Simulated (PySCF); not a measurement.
Constitutional and geometric isomers with formula C2H2O2. All species are isolated molecules in the gas phase. One relaxed conformer stands for each flexible species; it need not be the lowest. Strings in code marks are SMILES.

Quantity: electronic energy of isomers of C2H2O2 relative to `O=CC=O` (O–C–C–O torsion 180°), in kJ/mol.

Level 1: B3LYP-D3(BJ)/def2-TZVP (PySCF)
Level 2: PBE-D3(BJ)/def2-TZVP // B3LYP-D3(BJ)/def2-TZVP (PySCF)
Level 3: B3LYP/3-21G // B3LYP-D3(BJ)/def2-TZVP (PySCF)
Level 4: PBE/6-31G* // B3LYP-D3(BJ)/def2-TZVP (PySCF)

```csv
species,level 2,level 3,level 4
`O=C1CO1`,13.80,47.8,10.94
`O=C=CO`,48.2,51.2,71.4
```

**Question.** What does level 1 give for each?

**Answer.** 
- `O=C1CO1`: 39.04
- `O=C=CO`: 57.5
